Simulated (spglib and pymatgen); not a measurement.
A powder of K4Hf5O12 is trigonal.

Simulated powder pattern, Fe Kα, λ = 1.93735 Å (kinematic, ideal powder, no thermal factors, no anomalous dispersion; the 18 strongest lines at most, above 1 %, up to 2θ = 90°):

```tsv
2θ (°)	I/Imax (%)
22.37	9.3
24.89	86
31.32	14
39.27	100
39.98	85
47.05	5.7
51.99	9.8
57.28	47
60.50	29
62.90	15
71.18	20
71.66	35
73.09	14
84.45	19
86.27	12
86.44	7.1
87.66	12
89.78	6.7
```

Task: Assign Miller indices and find the cell.

Result: Centring P, a = 5.766 Å, b = 5.766 Å, c = 10.324 Å, α = 90.00°, β = 90.00°, γ = 120.00°. Lines: 22.37° (1 0 -1 0), 24.89° (1 0 -1 1)+(0 1 -1 1), 31.32° (1 0 -1 2)+(0 1 -1 2), 39.27° (1 1 -2 0), 39.98° (0 1 -1 3)+(1 0 -1 3), 47.05° (0 2 -2 1)+(2 0 -2 1), 51.99° (1 1 -2 3), 57.28° (2 0 -2 3)+(0 2 -2 3), 60.50° (1 1 -2 4), 62.90° (2 1 -3 1)+(1 2 -3 1), 71.18° (3 0 -3 0), 71.66° (1 2 -3 3)+(2 1 -3 3), 73.09° (1 0 -1 6)+(0 1 -1 6), 84.45° (2 2 -4 0), 86.27° (0 2 -2 6)+(2 0 -2 6), 86.44° (0 1 -1 7)+(1 0 -1 7), 87.66° (0 3 -3 4)+(3 0 -3 4), 89.78° (1 3 -4 1)+(3 1 -4 1). The structure behind the pattern has space group P-3m1 (No. 164); the lines alone need not fix it.

Structure: Materials Project mp-974482, relaxed with DFT. Analysis: spglib and pymatgen, 0.01 Å.
